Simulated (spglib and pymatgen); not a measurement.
# LaBRh3: a form to analyse

This cell was written in a non-standard basis with a shifted origin.

```
LaBRh3
1.0
    4.26188    -4.26188     0.00000
    4.26188     4.26188    -4.26188
    0.00000     0.00000     4.26188
B La Rh
2 2 6
Cartesian
  4.82760  -2.57562  -1.09939
  4.82760   1.68626  -1.09939
  2.69666  -0.44468   1.03155
  6.95854  -0.44468  -3.23033
  2.69666  -2.57562   3.16249
  2.69666   1.68626  -1.09939
  0.56572  -0.44468   3.16249
  4.82760  -2.57562   1.03155
  4.82760  -0.44468  -1.09939
  4.82760   1.68626  -3.23033
```

Question: Reduce this cell to its standard setting and name the space group.

Answer: Cubic, point group m-3m, Pearson symbol cP5, cubic perovskite structure; the primitive cell holds 5 atoms. Sites, in one of the equivalent choices of origin:

Space group Pm-3m (No. 221); a = b = c = 4.2619 Å, α = β = γ = 90.00°

```tsv
atom	site	symmetry	x	y	z
La	1a	m-3m	0.0000	0.0000	0.0000
B	1b	m-3m	0.5000	0.5000	0.5000
Rh	3c	4/mm.m	0.0000	0.5000	0.5000
```

The structure is the DFT-relaxed one (GGA, GGA+U or r2SCAN) of Materials Project entry mp-3088. By spglib and pymatgen, symprec 0.01 Å.
